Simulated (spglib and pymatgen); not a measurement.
```cif
data_Co12Dy8Si20
_chemical_formula_sum 'Dy8 Co12 Si20'
_space_group_name_H-M_alt 'Ibam'
_space_group_IT_number 72
_space_group_name_Hall '-I 2 2c'
_cell_length_a 9.56899
_cell_length_b 11.12898
_cell_length_c 5.54201
_cell_angle_alpha 90.000
_cell_angle_beta 90.000
_cell_angle_gamma 90.000
loop_
_space_group_symop_operation_xyz
  'x, y, z'
  '-x, -y, -z'
  '-x, -y, z'
  'x, y, -z'
  'x, -y, -z+1/2'
  '-x, y, z+1/2'
  '-x, y, -z+1/2'
  'x, -y, z+1/2'
  'x+1/2, y+1/2, z+1/2'
  '-x+1/2, -y+1/2, -z+1/2'
  '-x+1/2, -y+1/2, z+1/2'
  'x+1/2, y+1/2, -z+1/2'
  'x+1/2, -y+1/2, -z'
  '-x+1/2, y+1/2, z'
  '-x+1/2, y+1/2, -z'
  'x+1/2, -y+1/2, z'
loop_
_atom_site_label
_atom_site_type_symbol
_atom_site_symmetry_multiplicity
_atom_site_Wyckoff_symbol
_atom_site_fract_x
_atom_site_fract_y
_atom_site_fract_z
_atom_site_occupancy
Dy1 Dy 8 j 0.23534 0.36725 0.00000 1
Co1 Co 4 a 0.00000 0.00000 0.25000 1
Co2 Co 8 j 0.38790 0.13619 0.00000 1
Si1 Si 4 b 0.00000 0.50000 0.25000 1
Si2 Si 8 g 0.00000 0.23124 0.25000 1
Si3 Si 8 j 0.15541 0.10288 0.00000 1
```

Problem. How many optical modes are there at Γ, of which symmetry, and which show in IR and Raman spectra?

Solution. Point group mmm, 20 atoms in the primitive cell, 60 modes. Γ = 7Ag + 10B1g + 6B2g + 7B3g + 4Au + 7B1u + 9B2u + 10B3u. Acoustic: B1u + B2u + B3u. IR active: 6B1u + 8B2u + 9B3u. Raman active: 7Ag + 10B1g + 6B2g + 7B3g. Silent: 4Au. (Labels as in phonopy's character tables, standard setting.)

Problem. State what symmetry allows for the dielectric, piezoelectric and elastic tensors.

Solution. 
| Quantity | Value |
|---|---|
| Point group | mmm |
| Centre of inversion | yes |
| Chiral (Sohncke) group | no |
| Spontaneous polarisation | forbidden |
| Dielectric tensor | 3 independent; non-zero ε11, ε22, ε33 |
| Piezoelectric tensor | all zero |
| Elastic tensor | 9 independent; non-zero C11, C12, C13, C22, C23, C33, C44, C55, C66 |

(Cartesian frame: a along x, b in the xy plane; Voigt indices.)

The structure is the DFT-relaxed one (GGA, GGA+U or r2SCAN) of Materials Project entry mp-1188881. Worked out with spglib and pymatgen to 0.01 Å.
